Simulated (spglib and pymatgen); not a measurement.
Total pair distribution g(r) of the ideal crystal, all pairs weighted alike, broadened by a Gaussian of σ = 0.08 Å:

```csv
r (Å),g(r)
1.5,0.00
1.6,0.01
1.7,0.29
1.8,1.82
1.9,3.35
2.0,2.68
2.1,0.95
2.2,0.10
2.3,0.00
2.4,0.00
2.5,0.12
2.6,1.34
2.7,4.03
2.8,3.10
2.9,0.57
3.0,0.02
3.1,0.00
3.2,0.00
3.3,0.00
3.4,0.01
3.5,0.14
3.6,0.39
3.7,0.46
3.8,1.15
3.9,1.43
4.0,0.80
4.1,1.20
4.2,1.69
4.3,1.90
4.4,1.72
4.5,1.74
4.6,1.41
4.7,1.50
4.8,1.28
4.9,0.89
5.0,0.38
5.1,0.07
5.2,0.15
5.3,0.60
5.4,1.53
5.5,1.71
5.6,1.25
5.7,1.43
5.8,1.60
5.9,1.55
6.0,1.19
```

Task: To which candidate does the pair distribution belong?
(A) HfO2, Pbca (No. 61), a = 5.0377 Å, b = 9.9722 Å, c = 5.2024 Å, α = β = γ = 90.00°
(B) WO3, P2₁/c (No. 14), a = 7.7189 Å, b = 7.6802 Å, c = 7.7510 Å, α = γ = 90.00°, β = 90.18°
(C) V2O5, Pnma (No. 62), a = 9.9843 Å, b = 3.5724 Å, c = 9.9715 Å, α = β = γ = 90.00°
(D) TiO2, Pbca (No. 61), a = 5.1491 Å, b = 9.1942 Å, c = 5.4591 Å, α = β = γ = 90.00°

Result: B, WO3, P2₁/c (No. 14), a = 7.7189 Å, b = 7.6802 Å, c = 7.7510 Å, α = γ = 90.00°, β = 90.18°

Other candidates: V2O5, DFT-relaxed, Materials Project mp-25288; HfO2, DFT-relaxed, Materials Project mp-1858; TiO2, DFT-relaxed, Materials Project mp-1840.

Structure: Materials Project mp-619461, relaxed with DFT. By spglib and pymatgen, symprec 0.01 Å.
